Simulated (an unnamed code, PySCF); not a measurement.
Enthalpy of formation at 298 K by atomisation: 6 cases among organics with nitrogen, in kcal/mol. Structures are relaxed separately at B3LYP-D3(BJ)/def2-TZVP in the unnamed code, one conformer each, not searched for the lowest. Frequencies are from the unnamed code or PySCF. Correlated levels leave the core frozen unless marked. UHF or UKS for open shells. No spin-orbit coupling. No relativistic terms. Rows marked 298 K are enthalpies with B3LYP-D3(BJ) harmonic zero-point and thermal terms. Enthalpies of formation rest on the atoms' values in the G2/97 table (older ones for B and Si), with no core term in the frozen-core levels. Unstable Hartree-Fock reference: Cc1cccnc1, N#CC#N, c1cnccn1. Measured values: Active Thermochemical Tables 1.112 (ions: stationary electron), as tabulated in the package chemicals; CRC Handbook, as tabulated in the package chemicals; they hold spin-orbit effects, and any other conformers, which all levels lack, and core correlation, which the frozen-core levels lack. CBS marks a two-point X^-3 extrapolation of the correlation energy; Hartree-Fock from the larger set.

The cases are all of a share (6 cases) of this class's members that had been run, up to Cl and in the lowest spin state found, with a value in the tables named; none was left out for the size of its error. G2/97, CRC and CCCBDB values are older and unchecked. Left out: elements, atoms, ions and triplets as subjects, saddle points, species that the lists mark as multireference, runs with a caution of the program, species without sound frequencies, values on which two tables part by over 2 kcal/mol and one that later work revised.

```
species (SMILES)                          measured
----------------------------  --------------------
Cc1cccnc1 [3-methylpyridine]   25.4 (CRC Handbook)
NC1CCCC1                      -13.1 (CRC Handbook)
N#CC#N                           74.1 (ATcT 1.112)
NC1CC1                         18.4 (CRC Handbook)
NCCN [ethane-1,2-diamine]      -4.3 (CRC Handbook)
c1cnccn1                       46.9 (CRC Handbook)
```

Q: How does PBE/def2-TZVPD (unnamed code) fare on this set: sign, size and spread of its errors?

A: PBE lies above in 0 of 6 cases and within 1 kcal/mol in 0; its mean signed error is -33.63, the median -31.00, the mean absolute error 33.63, and the range -49.9 to -17.8 kcal/mol.
```json
[
 {"species (SMILES)": "Cc1cccnc1 [3-methylpyridine]", "error of PBE/def2-TZVPD (unnamed code)": "-49.9"},
 {"species (SMILES)": "NC1CCCC1", "error of PBE/def2-TZVPD (unnamed code)": "-25.3"},
 {"species (SMILES)": "N#CC#N", "error of PBE/def2-TZVPD (unnamed code)": "-36.7"},
 {"species (SMILES)": "NC1CC1", "error of PBE/def2-TZVPD (unnamed code)": "-22.3"},
 {"species (SMILES)": "NCCN [ethane-1,2-diamine]", "error of PBE/def2-TZVPD (unnamed code)": "-17.8"},
 {"species (SMILES)": "c1cnccn1", "error of PBE/def2-TZVPD (unnamed code)": "-49.8"}
]
```
